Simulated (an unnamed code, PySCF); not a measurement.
C₂H₄F₂Si, SMILES F/C=C\[SiH2]F. Atoms are numbered in the order given.

```xyz
9

F      1.8036     0.8862    -1.0061
C      1.7187    -0.3369    -0.4504
C      0.5890    -0.7575     0.1199
Si    -0.9556     0.2846     0.2026
F     -2.0943    -0.6215     0.9431
H      2.6619    -0.8842    -0.5398
H      0.6017    -1.7644     0.5499
H     -1.4569     0.6378    -1.1482
H     -0.7517     1.5126     1.0099
```
Charge 0, spin multiplicity 1.

The structure is a stationary point at TPSSh-D3(BJ)/def2-SVP. The structure was generated by enumeration; whether it is a known compound was not checked. The values are those of a single conformer.

Two levels are set side by side: PBE-D3(BJ)/def2-SVP (unnamed code) and TPSSh-D3(BJ)/def2-SVP (PySCF). Each level has its own optimised geometry; the coordinates shown are those of the second. Frequencies come from the Hessian of PySCF at each geometry. Differences are taken from unrounded values.

| quantity | TPSSh-D3(BJ) |
|---|---|
| mean bond length (Å) | 1.417 |
| bond F1–C2 (Å) | 1.346 |
| bond C2–C3 (Å) | 1.334 |
| bond C3–Si4 (Å) | 1.865 |
| bond Si4–F5 (Å) | 1.633 |
| bond C2–H6 (Å) | 1.094 |
| bond C3–H7 (Å) | 1.095 |
| bond Si4–H8 (Å) | 1.483 |
| bond Si4–H9 (Å) | 1.484 |
| highest harmonic wavenumber (cm⁻¹) | 3203 |
| mean harmonic wavenumber (cm⁻¹) | 1153 |
| zero-point energy (kcal/mol) | 34.62 |

Task: What does PBE-D3(BJ) give, and how far is it from TPSSh-D3(BJ)? (Estimate from the structure and the level; the computed values follow.)

Result: 
```
quantity                            PBE-D3(BJ)  PBE-D3(BJ) minus TPSSh-D3(BJ)
----------------------------------  ----------  -----------------------------
mean bond length (Å)                     1.426                          0.009
bond F1–C2 (Å)                           1.349                          0.003
bond C2–C3 (Å)                           1.340                          0.007
bond C3–Si4 (Å)                          1.869                          0.004
bond Si4–F5 (Å)                          1.642                          0.010
bond C2–H6 (Å)                           1.104                          0.010
bond C3–H7 (Å)                           1.102                          0.007
bond Si4–H8 (Å)                          1.501                          0.017
bond Si4–H9 (Å)                          1.501                          0.017
highest harmonic wavenumber (cm⁻¹)        3130                            -73
mean harmonic wavenumber (cm⁻¹)           1115                            -38
zero-point energy (kcal/mol)             33.48                          -1.14
```

GGA bonds tend to be longer and softer than those of functionals with exact exchange. Differences between two approximate levels are no errors against the true value.
